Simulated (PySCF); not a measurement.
Gas-phase reaction: TiO2 + 2 Br2 ⇌ TiBr4 + 2 O

Method: PySCF energies plus ideal-gas RRHO corrections (1 bar). † marks an energy on the PBE0/def2-TZVP geometry and frequencies; other levels use their own. CCSD(T) freezes the core. Open shells (unrestricted): O (multiplicity 3, electronic degeneracy 9); the rest are closed-shell singlets. Spin-orbit splitting is ignored; it lowers the true energy and changes the entropy of O. B3LYP is the form with VWN-RPA correlation. Br: all electrons, no relativistic terms. CCSD(T) isn't extrapolated to the basis-set limit. The harmonic model lacks anharmonicity and excited electronic states, which grow with temperature; levels with a mode under 35 cm⁻¹ are left out. Soft modes under 120 cm⁻¹ make the harmonic entropy rough for TiBr4. Warning, large T1 diagnostic: TiO2 (CCSD(T)/def2-SVP†).

```json
[
 {"level": "B3LYP/def2-TZVP†", "ΔE electronic, kJ": "192", "ΔH°(298 K), kJ": "191", "ΔS°(298 K), J/K": "-26", "ΔG°(1600 K), kJ": "199"},
 {"level": "CCSD(T)/def2-SVP†", "ΔE electronic, kJ": "80", "ΔH°(298 K), kJ": "78", "ΔS°(298 K), J/K": "-26", "ΔG°(1600 K), kJ": "87"},
 {"level": "PBE0/def2-TZVP", "ΔE electronic, kJ": "163", "ΔH°(298 K), kJ": "161", "ΔS°(298 K), J/K": "-26", "ΔG°(1600 K), kJ": "170"},
 {"level": "r2SCAN/def2-TZVP†", "ΔE electronic, kJ": "158", "ΔH°(298 K), kJ": "157", "ΔS°(298 K), J/K": "-26", "ΔG°(1600 K), kJ": "165"},
 {"level": "ωB97M-V/def2-TZVP†", "ΔE electronic, kJ": "182", "ΔH°(298 K), kJ": "180", "ΔS°(298 K), J/K": "-26", "ΔG°(1600 K), kJ": "189"}
]
```
ΔH° is lowest at CCSD(T)/def2-SVP† and highest at B3LYP/def2-TZVP†. No reference value is set beside these.
